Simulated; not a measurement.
**Habitual settings against a tight run: Nb2Pd (P1, 3 atoms in the cell)**

Self-consistent single point.

```
Nb2Pd
1.0
    0.00000     2.14539     6.53793
    1.81814     0.00000     6.53793
    1.81814     2.14539     0.00000
Nb Pd
2 1
Direct
  0.34908   0.32778   0.66000
  0.65458   0.67136   0.33845
  0.99634   0.00087   0.00155
```

Computed with r2SCAN, default PAW files made with PBE (plane waves).

Base settings: basis.ecutwfc = 500 eV; kpoints.mp_grid.grid = 7 7 7; hamiltonian.xc = r2scan; hamiltonian.pseudopotentials = {kind: paw} (the program's default PAW files); scf.occupations.method = fermi_dirac; scf.occupations.width = 0.1 eV.

Tight run (finer mesh or higher cutoff; not a proven limit): basis.ecutwfc: 500 eV → 700 eV; kpoints.mp_grid.grid: 7 7 7 → 10 10 10; scf.convergence.dr2_threshold: default (1e-07 eV) → 1e-09 eV. It gave Fermi level (on the code's own zero) 18.55 eV; pressure -2.26 GPa; largest force (vector length) 0.222 eV/Å.

Quick runs, as changes from the base:
- A: the base itself
- B: basis.ecutwfc: 500 eV → 300 eV; kpoints.mp_grid.grid: 7 7 7 → 6 6 6; scf.convergence.dr2_threshold: default (1e-07 eV) → 0.0001 eV
- C: basis.ecutwfc: 500 eV → 250 eV; kpoints.mp_grid.grid: 7 7 7 → 8 8 8; kpoints.mp_grid.shift: default → 0.5 0.5 0.5
- D: basis.ecutwfc: 500 eV → 335 eV; kpoints.mp_grid.grid: 7 7 7 → 6 6 6; hamiltonian.xc: r2scan → lda [LDA (PW92)]
- E: basis.ecutwfc: 500 eV → 300 eV; kpoints.mp_grid.grid: 7 7 7 → 3 3 3; scf.occupations.method: fermi_dirac → methfessel_paxton; scf.occupations.width: 0.1 eV → 0.136 eV
- F: basis.ecutwfc: 500 eV → 295 eV; kpoints.mp_grid.grid: 7 7 7 → 4 4 4; hamiltonian.xc: r2scan → lda [LDA (PW92)]

Energies are extrapolated to zero smearing width, which holds to low order in the width alone.

Dashes: energy of D, F, another energy zero; count of D, F, another kind of functional, whose work the count does not hold.

† marks runs with another functional, U, potentials or spin treatment: their distance from the tight run is not a convergence error alone.

The count of work is k-points × plane waves × bands × iterations; it is no time. 

Pressures in the table are the program's without its Pulay estimate, at a fixed set of plane waves; the tight run's value above holds the estimate.

The starting cell comes from a database of computed structures (which also holds hypothetical and non-ambient phases and stackings), without a prior relaxation at this level. Its atoms were displaced at random from the sites of space group no. 69. Spin polarisation is off.

```csv
run,energy less tight (meV/atom),pressure less tight (GPa),largest miss in a force vector (eV/Å),count of work / tight
A,4.6,-0.14,0.029,0.19
B,128.6,-8.31,0.183,0.036
C,830.6,-52.34,0.134,0.100
D†,–,-10.28,0.102,–
E,-60.5,-12.38,0.881,0.0067
F†,–,-19.84,0.036,–
```

Among the runs at the tight run's level, the energy misses run from 4.6 to 830.6 meV/atom.

Keys are those of the program.
